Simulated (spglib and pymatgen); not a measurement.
Sr2SiO4 in Pnma

Space group Pnma (No. 62); a = 7.0827 Å, b = 5.6129 Å, c = 9.8141 Å, α = β = γ = 90.00°

```json
[
 {"atom": "Sr", "site": "4c", "symmetry": ".m.", "x": "0.4977", "y": "0.2500", "z": "0.1965"},
 {"atom": "Sr", "site": "4c", "symmetry": ".m.", "x": "0.1552", "y": "0.2500", "z": "0.9247"},
 {"atom": "Si", "site": "4c", "symmetry": ".m.", "x": "0.2209", "y": "0.2500", "z": "0.5805"},
 {"atom": "O", "site": "8d", "symmetry": "1", "x": "0.2003", "y": "0.5124", "z": "0.1571"},
 {"atom": "O", "site": "4c", "symmetry": ".m.", "x": "0.3184", "y": "0.2500", "z": "0.4278"},
 {"atom": "O", "site": "4c", "symmetry": ".m.", "x": "0.0073", "y": "0.7500", "z": "0.4271"}
]
```

All O atoms are moved by 0.15 Å along [110], the rest is kept.

**Question.** What space group results, and how do the sites split?

**Answer.** Monoclinic, point group m (order 2, from 8), Pearson symbol mP28. Sites in one of the equivalent settings:

Space group Pc (No. 7); a = 5.613 Å, b = 9.814 Å, c = 7.083 Å, α = 90.00°, β = 90.00°, γ = 90.00°

| atom | site | symmetry | x | y | z |
|---|---|---|---|---|---|
| Sr | 2a | 1 | 0.7500 | 0.0535 | 0.0023 |
| Sr | 2a | 1 | 0.2500 | 0.5535 | 0.4977 |
| Sr | 2a | 1 | 0.7500 | 0.3253 | 0.3448 |
| Sr | 2a | 1 | 0.2500 | 0.1747 | 0.6552 |
| Si | 2a | 1 | 0.7500 | 0.6695 | 0.2791 |
| Si | 2a | 1 | 0.2500 | 0.1695 | 0.2209 |
| O | 2a | 1 | 0.4710 | 0.0929 | 0.2832 |
| O | 2a | 1 | 0.4958 | 0.5929 | 0.1837 |
| O | 2a | 1 | 0.9958 | 0.0929 | 0.2832 |
| O | 2a | 1 | 0.9710 | 0.5929 | 0.1837 |
| O | 2a | 1 | 0.7334 | 0.1778 | 0.6650 |
| O | 2a | 1 | 0.2334 | 0.3222 | 0.3018 |
| O | 2a | 1 | 0.2334 | 0.1771 | 0.9761 |
| O | 2a | 1 | 0.7334 | 0.6771 | 0.4907 |

Structure: Materials Project mp-17825, relaxed with DFT. (spglib and pymatgen; tolerance 0.01 Å.)
